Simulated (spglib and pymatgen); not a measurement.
Input:

```xyz
18
Lattice="5.0226 0.0000 0.0000 0.0000 5.0226 0.0000 0.0000 0.0000 10.0306" Properties=species:S:1:pos:R:3 pbc="T T T"
Na     0.0000     0.0000     3.3723
Na     0.0000     0.0000     6.6583
Na     2.5113     2.5113     8.3876
Na     2.5113     2.5113     1.6430
Sn     0.0000     0.0000     0.0000
Sn     2.5113     2.5113     5.0153
F      3.6204     3.6204     0.0000
F      1.4022     1.4022     0.0000
F      3.9135     1.1091     5.0153
F      1.1091     3.9135     5.0153
F      3.4542     3.4542     3.5482
F      1.5684     1.5684     6.4824
F      4.0797     0.9429     8.5635
F      0.9429     4.0797     1.4671
F      1.5684     1.5684     3.5482
F      3.4542     3.4542     6.4824
F      0.9429     4.0797     8.5635
F      4.0797     0.9429     1.4671
```

**Question.** What is the symmetry of this crystal? Give space group, standard cell and sites.

**Answer.** Tetragonal, point group 4/mmm, Pearson symbol tP18; the primitive cell holds 18 atoms. Sites, in one of the equivalent choices of origin:

Space group P4₂/mnm (No. 136); a = b = 5.0226 Å, c = 10.0306 Å, α = β = γ = 90.00°

| atom | site | symmetry | x | y | z |
|---|---|---|---|---|---|
| Na | 4e | 2.mm | 0.0000 | 0.0000 | 0.3362 |
| Sn | 2a | m.mm | 0.0000 | 0.0000 | 0.0000 |
| F | 4f | m.2m | 0.2792 | 0.2792 | 0.0000 |
| F | 8j | ..m | 0.3123 | 0.3123 | 0.3537 |

The structure is the DFT-relaxed one (GGA, GGA+U or r2SCAN) of Materials Project entry mp-8081. By spglib and pymatgen, symprec 0.01 Å.
